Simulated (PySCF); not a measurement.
Gas-phase reaction: 2 SbF₃ → Sb₂ + 3 F₂

Method: PySCF energies plus ideal-gas RRHO corrections (1 bar). † marks an energy on the PBE0/def2-TZVP geometry and frequencies. MP2 freezes the core. All species are closed-shell singlets. Sb: scalar-relativistic def2 core potential, no spin-orbit coupling. MP2 isn't extrapolated to the basis-set limit; its ΔH°(298 K) is 1785.7 kJ in def2-SVP and 1921.4 kJ in def2-TZVPP. The harmonic model lacks anharmonicity and excited electronic states, which grow with temperature; levels with a mode under 35 cm⁻¹ are left out.

```csv
level,"ΔE electronic, kJ","ΔH°(298 K), kJ","ΔS°(298 K), J/K","ΔG°(1800 K), kJ"
HF/def2-TZVP†,2032,2028,256,1594
M06-2X/def2-TZVP†,2046,2042,256,1609
MP2/def2-TZVPP†,1925,1921,256,1488
PBE0/def2-SVP†,1745,1741,256,1307
r2SCAN/def2-TZVP†,1929,1925,256,1492
LDA/def2-TZVP†,1924,1920,256,1487
ωB97M-V/def2-TZVP†,1951,1947,256,1514
```
ΔH° is lowest at PBE0/def2-SVP† and highest at M06-2X/def2-TZVP†. No reference value is set beside these.
